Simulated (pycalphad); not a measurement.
CALPHAD calculation (pycalphad, COST 507 light-alloy database (1999)), 1 atm. The data set is of 1999 and partly superseded. Phase fractions are per mole of atoms.

Problem. Give the equilibrium state of Al-0.05826Li-22.69Cu (wt.%) at 475 K.

Solution. FCC_A1, fraction 0.668, with 0.02 Li, 0.11 Cu wt.%; ALCU_THETA, fraction 0.305, with no Li, 54.0 Cu wt.%; ALCULI_TB, fraction 0.027, with 1.5 Li, 54.8 Cu wt.%.

Problem. Give the equilibrium state of Al-0.05826Li-22.69Cu (wt.%) at 850 K.

Solution. LIQUID, fraction 0.799, with 0.06 Li, 26.8 Cu wt.%; FCC_A1, fraction 0.201, with 0.04 Li, 3.6 Cu wt.%.

Database names, with the compositions (at.%) that they take in these runs: ALCU_THETA: Al 67 Cu 32; ALCULI_TB: Al 60 Cu 32 Li 8. FCC_A1 is fcc. An entry "none" or "no" means that the model of the phase leaves that element out.
